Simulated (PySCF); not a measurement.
Gas-phase reaction: TiCl4 + 2 H + NH → TiCl3NH2 + HCl

Energies from PySCF, thermal terms from the rigid-rotor harmonic-oscillator model, ideal gas at 1 bar. † marks an energy on the PBE0/def2-TZVP geometry and frequencies. MP2 freezes the core. Open shells (unrestricted): H (multiplicity 2), NH (multiplicity 3); the rest are closed-shell singlets. TiCl3NH2: computed as isolated molecules; such fragments, hydroxides, amides, oligomers or adducts are transient or little studied in the gas. MP2 isn't extrapolated to the basis-set limit.

LDA/def2-TZVP† gives ΔH°(298 K) = -885 kJ.

Task: What do PBE0/def2-SVP†, PBE0/def2-QZVP†, MP2/def2-SVP† give?

Result: PBE0/def2-SVP†: -754 kJ; PBE0/def2-QZVP†: -757 kJ; MP2/def2-SVP†: -720 kJ. For scale, ΔH°(298 K) is -885 kJ at this level, -777 kJ at ωB97M-V/def2-TZVP†, and runs from -885 to -511 kJ over the 17 levels computed.
